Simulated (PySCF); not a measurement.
Gas-phase reaction: 3 GaH + NH3 + 3 Cl2 = GaH3.NH3 + 2 GaCl3

Computed with PySCF and rigid-rotor harmonic-oscillator thermochemistry at 1 bar. † marks an energy on the PBE0/def2-TZVP geometry and frequencies; other levels use their own. MP2 freezes the core. 6-31G* has spherical d functions here. All species are closed-shell singlets. B3LYP is the form with VWN-RPA correlation. Ga: all electrons, no relativistic terms. Adducts (GaH3.NH3) have no counterpoise correction, and HF, PBE, BLYP, B3LYP and PBE0 lack dispersion. GaH, GaH3.NH3: computed as isolated molecules; such fragments, hydroxides, amides, oligomers or adducts are transient or little studied in the gas. MP2 isn't extrapolated to the basis-set limit; its ΔH°(298 K) is -1709.4 kJ in def2-SVP and -1626.3 kJ in def2-TZVPP. The harmonic model lacks anharmonicity and excited electronic states, which grow with temperature; levels with a mode under 35 cm⁻¹ are left out. Soft modes under 120 cm⁻¹ make the harmonic entropy rough for GaH3.NH3.

ΔH° and ΔS° at 298 K: B3LYP/6-31G* -1412 kJ, -525 J/K; HF/def2-TZVP† -1517 kJ, -525 J/K; MP2/def2-SVP† -1709 kJ, -525 J/K; PBE0/def2-SVP† -1590 kJ, -525 J/K.

Q: With the heat capacities included, give log10 K (1 bar) at 500, 600, 800, 1400, 2500 K from B3LYP/6-31G*, HF/def2-TZVP†, MP2/def2-SVP†, PBE0/def2-SVP†.

A: 
```
T (K)  B3LYP/6-31G*  HF/def2-TZVP†  MP2/def2-SVP†  PBE0/def2-SVP†
-----  ------------  -------------  -------------  --------------
500           120.2          131.2          151.2           138.8
600            95.7          104.8          121.5           111.1
800            65.1           72.0           84.5            76.7
1400           26.2           30.1           37.2            32.8
2500            3.8            6.0           10.0             7.5
```
